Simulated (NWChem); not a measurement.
Isomers of C2H4ClFSi, each optimised at PBE0/def2-SVP with NWChem, gas phase unless a solvent is named. Flexible species stand in one conformer each, which need not be the lowest. 

A: C=C(F)[SiH2]Cl
B: C=C[SiH](F)Cl
C: F[SiH2]/C=C\Cl
D: C=C([SiH2]F)Cl

**Question.** Rank them by dipole (D), PBE0/def2-SVP, lowest first.

**Answer.** A (0.20), D (0.45), C (1.66), B (2.48)
